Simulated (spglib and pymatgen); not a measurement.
# Rb$_{2}$Be$_{2}$Si$_{2}$O$_{7}$ structure problem

Space group Pnn2 (No. 34); a = 5.1999 Å, b = 8.4391 Å, c = 9.0139 Å, α = 90.00°, β = 90.00°, γ = 90.00°

| atom | site | symmetry | x | y | z |
|---|---|---|---|---|---|
| Rb | 2b | ..2 | 0.5000 | 0.0000 | 0.4410 |
| Rb | 2a | ..2 | 0.0000 | 0.0000 | 0.0017 |
| Be | 4c | 1 | 0.0045 | 0.2592 | 0.3120 |
| Si | 4c | 1 | 0.0037 | 0.1963 | 0.6419 |
| O | 4c | 1 | 0.2190 | 0.2470 | 0.1951 |
| O | 4c | 1 | 0.0737 | 0.2645 | 0.4778 |
| O | 4c | 1 | 0.2213 | 0.2466 | 0.7631 |
| O | 2a | ..2 | 0.0000 | 0.0000 | 0.6283 |

Primitive lattice vectors (Å):
```
5.1999  0.0000  0.0000
0.0000  8.4391  0.0000
0.0000  0.0000  9.0139
```

Compute the reciprocal basis b1, b2, b3 (a_i·b_j = 2π δ_ij).

rows in 1/Å:
```
1.2083  0.0000  0.0000
0.0000  0.7445  0.0000
0.0000  0.0000  0.6971
```

Zone volume 0.6271 Å⁻³.

Reduce the Γ-centred 9×5×5 Monkhorst–Pack mesh by symmetry and time reversal: how many points are left?

45 of 225.

Coordinates from mp-557027 of the Materials Project (computed, not measured). Worked out with spglib and pymatgen to 0.01 Å.
